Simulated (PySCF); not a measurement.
Gas-phase reaction: 2 Al + Cl2 + 4 H → 2 AlH2Cl

Computed with PySCF and rigid-rotor harmonic-oscillator thermochemistry at 1 bar. † marks an energy on the PBE0/def2-TZVP geometry and frequencies; other levels use their own. CCSD(T) freezes the core. 6-31G* has spherical d functions here. Open shells (unrestricted): Al (multiplicity 2), H (multiplicity 2); the rest are closed-shell singlets. Spin-orbit splitting is ignored; it lowers the true energy and changes the entropy of Al. B3LYP is the form with VWN-RPA correlation. AlH2Cl: computed as isolated molecules; such fragments, hydroxides, amides, oligomers or adducts are transient or little studied in the gas. CCSD(T) isn't extrapolated to the basis-set limit.

CCSD(T)/def2-TZVPP† gives ΔH°(298 K) = -1754 kJ.

Q: What do B3LYP/6-31G*, PBE0/def2-SVP†, M06-2X/def2-TZVP† give?

A: B3LYP/6-31G*: -1744 kJ; PBE0/def2-SVP†: -1743 kJ; M06-2X/def2-TZVP†: -1755 kJ. For scale, ΔH°(298 K) is -1754 kJ at this level, -1776 kJ at ωB97M-V/def2-TZVP†, and runs from -2471 to -1508 kJ over the 20 levels computed.
